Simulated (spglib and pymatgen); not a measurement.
```
CELL_PARAMETERS angstrom
      6.51860    -1.49162     0.00000
      6.51860     1.49162     0.00000
     -1.40518     0.00000     5.81921
ATOMIC_POSITIONS crystal
  Li 0.00000 0.00000 0.00000
  Li 0.33424 0.33424 0.66615
  Li 0.66576 0.66576 0.33385
  Cr 0.00000 0.00000 0.50000
  Fe 0.33331 0.33331 0.16710
  Fe 0.66669 0.66669 0.83290
  O  0.83904 0.83904 0.40491
  O  0.16096 0.16096 0.59509
  O  0.17122 0.17122 0.07174
  O  0.82878 0.82878 0.92826
  O  0.50507 0.50507 0.73483
  O  0.49493 0.49493 0.26517
```

Problem. Convert this structure to an XYZ file.

Solution. 
```xyz
12
Lattice="6.5186 -1.4916 0.0000 6.5186 1.4916 0.0000 -1.4052 0.0000 5.8192" Properties=species:S:1:pos:R:3 pbc="T T T"
Li     0.0000     0.0000     0.0000
Li     3.4215     0.0000     3.8765
Li     8.2105     0.0000     1.9427
Cr    -0.7026     0.0000     2.9096
Fe     4.1106     0.0000     0.9724
Fe     7.5214     0.0000     4.8468
O     10.3698     0.0000     2.3563
O      1.2623     0.0000     3.4630
O      2.1314     0.0000     0.4175
O      9.5006     0.0000     5.4017
O      5.5521     0.0000     4.2761
O      6.0799     0.0000     1.5431
```

The structure is the DFT-relaxed one (GGA, GGA+U or r2SCAN) of Materials Project entry mp-756692. Analysis: spglib and pymatgen, 0.01 Å.
